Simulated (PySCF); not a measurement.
Gas-phase reaction: GeCl2 + H2 → GeH2Cl2

Method: PySCF energies plus ideal-gas RRHO corrections (1 bar). † marks an energy on the PBE0/def2-TZVP geometry and frequencies; other levels use their own. CCSD(T) freezes the core. All species are closed-shell singlets. Ge: all electrons, no relativistic terms. CCSD(T) isn't extrapolated to the basis-set limit; its ΔH°(298 K) is -69.8 kJ in def2-SVP and -67.7 kJ in def2-TZVPP. The harmonic model lacks anharmonicity and excited electronic states, which grow with temperature; levels with a mode under 35 cm⁻¹ are left out.

ΔH° and ΔS° at 298 K: CCSD(T)/def2-SVP† -70 kJ, -125 J/K; PBE/def2-TZVP† -31 kJ, -125 J/K; PBE0/def2-TZVP -56 kJ, -125 J/K; r2SCAN/def2-TZVP† -54 kJ, -125 J/K; LDA/def2-TZVP† -67 kJ, -125 J/K.

With the heat capacities included, give log10 K (1 bar) at 600, 1000, 1600, 1800, 2500 K from CCSD(T)/def2-SVP†, PBE/def2-TZVP†, PBE0/def2-TZVP, r2SCAN/def2-TZVP†, LDA/def2-TZVP†.


| T (K) | CCSD(T)/def2-SVP† | PBE/def2-TZVP† | PBE0/def2-TZVP | r2SCAN/def2-TZVP† | LDA/def2-TZVP† |
|---|---|---|---|---|---|
| 600 | -0.6 | -3.9 | -1.7 | -1.9 | -0.8 |
| 1000 | -3.0 | -5.1 | -3.8 | -3.8 | -3.2 |
| 1600 | -4.4 | -5.6 | -4.8 | -4.9 | -4.4 |
| 1800 | -4.6 | -5.7 | -5.0 | -5.0 | -4.7 |
| 2500 | -5.1 | -5.9 | -5.3 | -5.4 | -5.1 |
